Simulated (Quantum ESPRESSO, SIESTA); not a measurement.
A SIESTA input for a self-consistent single point of a sheet of PtS2 (3 atoms in the cell) (DFT, GGA PBE, numerical atomic orbitals DZP, PseudoDojo PBE standard norm-conserving potentials (rewritten from UPF to PSML)):

```
# files in the folder: Pt.psml S.psml (PseudoDojo PBE standard)
SystemName  PtS2
SystemLabel PtS2

NumberOfAtoms                3
NumberOfSpecies              2
%block ChemicalSpeciesLabel
  1 78 Pt
  2 16 S
%endblock ChemicalSpeciesLabel
LatticeConstant              1.0 Ang
%block LatticeVectors
     3.434741000    0.000000000    0.000000000
    -1.717371000    2.974573000    0.000000000
     0.000000000    0.000000000   16.792624000
%endblock LatticeVectors
AtomicCoordinatesFormat      Ang
%block AtomicCoordinatesAndAtomicSpecies
    -0.055167092   -0.001799617    8.393725936  1
     0.029133144    1.958012677    9.770351666  2
     1.743403948    1.018359939    7.024858398  2
%endblock AtomicCoordinatesAndAtomicSpecies

XC.functional                GGA
XC.authors                   PBE
PAO.BasisSize                DZP
PAO.EnergyShift              0.005 Ry
MeshCutoff                   300 Ry
%block kgrid.MonkhorstPack
    8   0   0  0.0
    0   8   0  0.0
    0   0   1  0.0
%endblock kgrid.MonkhorstPack
OccupationFunction           MP
OccupationMPOrder            0
ElectronicTemperature        0.272 eV

MaxSCFIterations             150
SCF.Mixer.Method             Broyden
SCF.Mixer.Weight             0.2
SCF.Mixer.History            8
SCF.DM.Tolerance             1.0E-04
Diag.ParallelOverK           true
WriteForces                  true
Charge.Mulliken              end
```

Write the same calculation as an input for Quantum ESPRESSO.

One input that does it (others would too):

```fortran
&control
    calculation = 'scf'
    prefix = 'PtS2'
    outdir = './work'
    pseudo_dir = './'
    tprnfor = .true.
    tstress = .true.
/
&system
    ibrav = 0
    celldm(1) = 6.4907197990
    nat = 3
    ntyp = 2
    ecutwfc = 40
    ecutrho = 320
    occupations = 'smearing'
    smearing = 'gauss'
    degauss = 0.019992
/
&electrons
    conv_thr = 1.0d-9
    mixing_beta = 0.3
/
ATOMIC_SPECIES
Pt   195.0840  pt_pbe_v1.4.uspp.F.UPF
S     32.0600  s_pbe_v1.4.uspp.F.UPF
ATOMIC_POSITIONS crystal
Pt   -0.0163640000   -0.0006050000    0.4998460000
S     0.3376070000    0.6582500000    0.5818240000
S     0.6787570000    0.3423550000    0.4183300000
K_POINTS automatic
8 8 1  0 0 0
CELL_PARAMETERS alat
   1.0000000000     0.0000000000     0.0000000000
  -0.5000001456     0.8660254150     0.0000000000
   0.0000000000     0.0000000000     4.8890510231
```

Basis, cutoffs, solver keys and any potentials are the target program's own. This input uses DFT, PBE, plane waves, SSSP 1.1.2 efficiency (PBE) pseudopotentials.

The starting cell was generated: these elements placed on a structure prototype, without a prior relaxation; it need not be a known phase or ordering of this composition. Its atoms were displaced at random.
